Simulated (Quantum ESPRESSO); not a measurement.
A self-consistent single point of MgO (I4mm, 2 atoms in the cell) with Quantum ESPRESSO.

Method: PBE, SSSP 1.1.2 precision (PBE) pseudopotentials (plane waves; Quantum ESPRESSO 7.5).

The change in words: lattice scaled by 0.98; K_POINTS: automatic 8 8 8 0 0 0 → automatic 6 6 6 0 0 0. Reference geometry:
```yaml
crystal:
  lattice:
    - [1.48399, -1.48399, 2.09869]
    - [1.48399, 1.48399, 2.09869]
    - [-1.48399, -1.48399, 2.09869]
  atoms:
    - { symbol: Mg, position: [0.02382, 0.98809, 0.98809] }
    - { symbol: O, position: [0.00000, 0.50000, 0.50000] }
```

Reference input (self-consistent single point, DFT, PBE, plane waves, SSSP 1.1.2 precision (PBE) pseudopotentials): ecutwfc = 65 Ry; ecutrho = 520 Ry; occupations = smearing; smearing = fermi-dirac; degauss = 0.00147 Ry; potentials = {Mg: mg_pbe_v1.4.uspp.F.UPF, O: O.pbe-n-kjpaw_psl.0.1.UPF}; K_POINTS = automatic 8 8 8 0 0 0; conv_thr = 1e-08 Ry; mixing_beta = 0.3. This run's input differs from it in these lines:

```diff
@@ -10,3 +10,3 @@
     ibrav = 7,
-    celldm(1) = 5.6086859543,
+    celldm(1) = 5.4965114335,
     celldm(3) = 1.414213562373,
@@ -28,6 +28,6 @@
 ATOMIC_POSITIONS {angstrom}
-Mg    0.0353546825   -0.0353546825    0.0000000000
-O     0.0000000000   -2.9679887902    2.0986850000
+Mg    0.0346475838   -0.0346475838    0.0000000000
+O     0.0000000000   -2.9086285901    2.0567110000
 K_POINTS {automatic}
-8 8 8  0 0 0
+6 6 6  0 0 0
```

The program printed (abridged):

```
     Self-consistent Calculation

     iteration #  1     ecut=    65.00 Ry     beta= 0.30

     total energy              =    -167.20271699 Ry
     estimated scf accuracy    <       0.37365285 Ry

     iteration #  2     ecut=    65.00 Ry     beta= 0.30

     total energy              =    -167.23387520 Ry
     estimated scf accuracy    <       0.03741695 Ry

     iteration #  3     ecut=    65.00 Ry     beta= 0.30

     total energy              =    -167.23396192 Ry
     estimated scf accuracy    <       0.00908520 Ry

   [... 4 blocks of this kind left out ...]

     iteration #  8     ecut=    65.00 Ry     beta= 0.30

     total energy              =    -167.23483856 Ry
     estimated scf accuracy    <       0.00000004 Ry

     iteration #  9     ecut=    65.00 Ry     beta= 0.30
     End of self-consistent calculation

     the Fermi energy is    11.7075 ev

!    total energy              =    -167.23483915 Ry
     estimated scf accuracy    <          7.3E-09 Ry
     smearing contrib. (-TS)   =       0.00000000 Ry
     internal energy E=F+TS    =    -167.23483915 Ry

     convergence has been achieved in   9 iterations

     Forces acting on atoms (cartesian axes, Ry/au):

     atom    1 type  1   force =    -0.01026000    0.01026000    0.00000000
     atom    2 type  2   force =     0.01026000   -0.01026000    0.00000000

     Total force =     0.020520     Total SCF correction =     0.000073

          total   stress  (Ry/bohr**3)                   (kbar)     P=      184.48
   0.00126716  -0.00003914  -0.00000000          186.40       -5.76       -0.00
  -0.00003914   0.00126716   0.00000000           -5.76      186.40        0.00
   0.00000000   0.00000000   0.00122800            0.00        0.00      180.64

   JOB DONE.
```

The run converged in 9 iterations. Against the reference run the free energy goes up by 42.6 meV/atom, the pressure goes from 6.42 to 18.45 GPa, the largest force goes from 0.293 to 0.373 eV/Å and the gap on the mesh goes from 4.839 to 5.458 eV.

The starting cell has typed, rounded lattice constants, without a prior relaxation at this level. Its lattice was rescaled by up to half a per cent. One atom was moved a little off its site on purpose. For this run, on top of that: lattice scaled by 0.98. With a pressure of about 18 GPa the cell is away from its equilibrium volume at this level.
